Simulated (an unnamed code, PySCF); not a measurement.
Dissociation curve of NaH, singlet.

Methods: UHF/aug-cc-pVTZ (unnamed code); RHF/aug-cc-pVTZ (unnamed code); UKS-B3LYP = unrestricted B3LYP/aug-cc-pVTZ (unnamed code); RKS-B3LYP = unnamed code with restricted B3LYP/aug-cc-pVTZ; UKS-CAM-B3LYP = unrestricted CAM-B3LYP/aug-cc-pVTZ in the unnamed code; RKS-CAM-B3LYP = restricted CAM-B3LYP/aug-cc-pVTZ (unnamed code); UKS-PBE = unrestricted PBE/aug-cc-pVTZ run with the unnamed code; RKS-PBE = unnamed code with restricted PBE/aug-cc-pVTZ; UKS-B3LYP/6-31G* = PySCF 2.14.0 with unrestricted B3LYP/6-31G*, spherical d; RKS-B3LYP/6-31G* = restricted B3LYP/6-31G*, spherical d (PySCF); UKS-B3LYP/LANL2DZ = unrestricted B3LYP/LANL2DZ, with its core potentials past Ne (PySCF); RKS-B3LYP/LANL2DZ = restricted B3LYP/LANL2DZ, with its core potentials past Ne (PySCF); UKS-BP86/6-31G* = unrestricted BP86/6-31G*, spherical d (PySCF); RKS-BP86/6-31G* = PySCF with restricted BP86/6-31G*, spherical d.

Scanned distances (Å): 1.41, 1.51, 1.62, 1.68, 1.74, 1.81, 1.89, 1.94, 1.99, 2.08, 2.23, 2.37, 2.57, 2.86, 3.12, 3.47, 3.79, 4.13, 4.65, 5.13, 5.63, 6.62, 7.55.

Question: Where does the unrestricted solution first break spin symmetry (<S²> of 0.01 or more)?

Answer: UHF: between 2.23 and 2.37 Å; UKS-B3LYP: between 2.57 and 2.86 Å; UKS-CAM-B3LYP: between 2.57 and 2.86 Å; UKS-PBE: between 2.86 and 3.12 Å; UKS-B3LYP/6-31G*: between 2.57 and 2.86 Å; UKS-B3LYP/LANL2DZ: between 2.57 and 2.86 Å; UKS-BP86/6-31G*: between 2.86 and 3.12 Å.

| R / Å | <S²> UHF | E(RHF) − E(UHF) / kJ/mol | <S²> UKS-B3LYP | E(RKS-B3LYP) − E(UKS-B3LYP) / kJ/mol | <S²> UKS-CAM-B3LYP | E(RKS-CAM-B3LYP) − E(UKS-CAM-B3LYP) / kJ/mol | <S²> UKS-PBE | E(RKS-PBE) − E(UKS-PBE) / kJ/mol | <S²> UKS-B3LYP/6-31G* | E(RKS-B3LYP/6-31G*) − E(UKS-B3LYP/6-31G*) / kJ/mol | <S²> UKS-B3LYP/LANL2DZ | E(RKS-B3LYP/LANL2DZ) − E(UKS-B3LYP/LANL2DZ) / kJ/mol | <S²> UKS-BP86/6-31G* | E(RKS-BP86/6-31G*) − E(UKS-BP86/6-31G*) / kJ/mol |
|---|---|---|---|---|---|---|---|---|---|---|---|---|---|---|
| 1.41 | 0.00 | 0.0 | 0.00 | 0.0 | 0.00 | 0.0 | 0.00 | 0.0 | 0.00 | 0.0 | 0.00 | 0.0 | 0.00 | 0.0 |
| 1.51 | 0.00 | 0.0 | 0.00 | 0.0 | 0.00 | 0.0 | 0.00 | 0.0 | 0.00 | 0.0 | 0.00 | 0.0 | 0.00 | 0.0 |
| 1.62 | 0.00 | 0.0 | 0.00 | 0.0 | 0.00 | 0.0 | 0.00 | 0.0 | 0.00 | 0.0 | 0.00 | 0.0 | 0.00 | 0.0 |
| 1.68 | 0.00 | 0.0 | 0.00 | 0.0 | 0.00 | 0.0 | 0.00 | 0.0 | 0.00 | 0.0 | 0.00 | 0.0 | 0.00 | 0.0 |
| 1.74 | 0.00 | 0.0 | 0.00 | 0.0 | 0.00 | 0.0 | 0.00 | 0.0 | 0.00 | 0.0 | 0.00 | 0.0 | 0.00 | 0.0 |
| 1.81 | 0.00 | 0.0 | 0.00 | 0.0 | 0.00 | 0.0 | 0.00 | 0.0 | 0.00 | 0.0 | 0.00 | 0.0 | 0.00 | 0.0 |
| 1.89 | 0.00 | 0.0 | 0.00 | 0.0 | 0.00 | 0.0 | 0.00 | 0.0 | 0.00 | 0.0 | 0.00 | 0.0 | 0.00 | 0.0 |
| 1.94 | 0.00 | 0.0 | 0.00 | 0.0 | 0.00 | 0.0 | 0.00 | 0.0 | 0.00 | 0.0 | 0.00 | 0.0 | 0.00 | 0.0 |
| 1.99 | 0.00 | 0.0 | 0.00 | 0.0 | 0.00 | 0.0 | 0.00 | 0.0 | 0.00 | 0.0 | 0.00 | 0.0 | 0.00 | 0.0 |
| 2.08 | 0.00 | 0.0 | 0.00 | 0.0 | 0.00 | 0.0 | 0.00 | 0.0 | 0.00 | 0.0 | 0.00 | 0.0 | 0.00 | 0.0 |
| 2.23 | 0.00 | 0.0 | 0.00 | 0.0 | 0.00 | 0.0 | 0.00 | 0.0 | 0.00 | 0.0 | 0.00 | 0.0 | 0.00 | 0.0 |
| 2.37 | 0.13 | 0.5 | 0.00 | 0.0 | 0.00 | 0.0 | 0.00 | 0.0 | 0.00 | 0.0 | 0.00 | 0.0 | 0.00 | 0.0 |
| 2.57 | 0.44 | 7.1 | 0.00 | 0.0 | 0.00 | 0.0 | 0.00 | 0.0 | 0.00 | 0.0 | 0.00 | 0.0 | 0.00 | 0.0 |
| 2.86 | 0.70 | 26.7 | 0.08 | 0.2 | 0.07 | 0.2 | 0.00 | 0.0 | 0.13 | 0.6 | 0.06 | 0.1 | 0.00 | 0.0 |
| 3.12 | 0.82 | 49.5 | 0.30 | 3.9 | 0.34 | 5.0 | 0.20 | 1.4 | 0.35 | 5.5 | 0.32 | 4.3 | 0.19 | 1.4 |
| 3.47 | 0.91 | 82.4 | 0.49 | 13.0 | 0.57 | 17.9 | 0.42 | 7.4 | 0.55 | 16.8 | 0.53 | 15.5 | 0.41 | 7.4 |
| 3.79 | 0.95 | 111.5 | 0.61 | 23.0 | 0.72 | 32.8 | 0.56 | 14.7 | 0.67 | 29.3 | 0.66 | 28.5 | 0.56 | 15.2 |
| 4.13 | 0.98 | 140.1 | 0.71 | 33.7 | 0.82 | 49.6 | 0.67 | 22.8 | 0.77 | 43.0 | 0.76 | 42.9 | 0.68 | 24.3 |
| 4.65 | 0.99 | 177.9 | 0.80 | 48.4 | 0.92 | 74.4 | 0.78 | 34.4 | 0.87 | 62.4 | 0.86 | 63.6 | 0.79 | 37.3 |
| 5.13 | 1.00 | 206.7 | 0.85 | 59.5 | 0.97 | 94.8 | 0.85 | 43.2 | 0.93 | 77.8 | 0.93 | 80.2 | 0.85 | 47.6 |
| 5.63 | 1.00 | 231.3 | 0.89 | 68.6 | 0.99 | 112.8 | 1.00 | 51.8 | 0.98 | 91.3 | 0.98 | 95.1 | 0.90 | 56.1 |
| 6.62 | 1.00 | 267.3 | 0.96 | 81.5 | 1.00 | 138.5 | 1.00 | 63.6 | 1.00 | 109.8 | 1.00 | 116.4 | 1.00 | 67.2 |
| 7.55 | 1.00 | 290.3 | 1.00 | 93.2 | 1.00 | 154.2 | 1.00 | 69.2 | 1.00 | 118.9 | 1.00 | 127.3 | 1.00 | 72.9 |
